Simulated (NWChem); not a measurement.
Isomers of CH6F2N2Si, each optimised at B3LYP/6-31G* with NWChem, gas phase unless a solvent is named. Flexible species stand in one conformer each, which need not be the lowest. Pople sets run with spherical d functions. Relative energies count from the lowest isomer at each level and are electronic, without zero-point energy, on those geometries.

A: N[SiH](N)C(F)F
B: N[Si](F)(F)CN
C: N[Si](N)(F)CF
D: CN[Si](N)(F)F

Problem. Which isomer is lowest, and do the levels agree? Levels: B3LYP/6-31G*; PBE/def2-TZVP; B3LYP/def2-TZVP; M06-2X/def2-TZVP; TPSSh/def2-TZVP; Hartree-Fock/def2-TZVP; LDA (Slater exchange, VWN5)/def2-TZVP.

Solution. All put D lowest.
```json
[
 {"quantity": "relative energy, B3LYP/6-31G* (kcal/mol)", "A": "95.1", "B": "20.4", "C": "46.6", "D": "0.0"},
 {"quantity": "relative energy, PBE/def2-TZVP (kcal/mol)", "A": "91.0", "B": "18.5", "C": "41.9", "D": "0.0"},
 {"quantity": "relative energy, B3LYP/def2-TZVP (kcal/mol)", "A": "96.2", "B": "21.2", "C": "44.3", "D": "0.0"},
 {"quantity": "relative energy, M06-2X/def2-TZVP (kcal/mol)", "A": "100.4", "B": "23.1", "C": "46.7", "D": "0.0"},
 {"quantity": "relative energy, TPSSh/def2-TZVP (kcal/mol)", "A": "92.6", "B": "21.6", "C": "43.6", "D": "0.0"},
 {"quantity": "relative energy, Hartree-Fock/def2-TZVP (kcal/mol)", "A": "101.9", "B": "24.5", "C": "47.8", "D": "0.0"},
 {"quantity": "relative energy, LDA (Slater exchange, VWN5)/def2-TZVP (kcal/mol)", "A": "92.6", "B": "20.0", "C": "43.4", "D": "0.0"}
]
```
